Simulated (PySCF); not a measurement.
Gas-phase reaction: 2 AlCH₃ + 2 CH₃CO (acetyl) = 2 AlH + C₄H₂ + 2 CH₃OH

Energies from PySCF, thermal terms from the rigid-rotor harmonic-oscillator model, ideal gas at 1 bar. † marks an energy on the PBE0/def2-TZVP geometry and frequencies. MP2 freezes the core. Open shells (unrestricted): CH₃CO (acetyl) (multiplicity 2); the rest are closed-shell singlets. AlCH₃: computed as isolated molecules; such fragments, hydroxides, amides, oligomers or adducts are transient or little studied in the gas. MP2 isn't extrapolated to the basis-set limit.

BLYP/def2-TZVP† gives ΔH°(298 K) = 230 kJ.

### Question
What do LDA/def2-TZVP†, MP2/def2-SVP†, ωB97M-V/def2-TZVP† give?

### Answer
LDA/def2-TZVP†: 273 kJ; MP2/def2-SVP†: 248 kJ; ωB97M-V/def2-TZVP†: 251 kJ. For scale, ΔH°(298 K) is 230 kJ at this level, 251 kJ at ωB97M-V/def2-TZVP†, and runs from -56 to 320 kJ over the 20 levels computed.
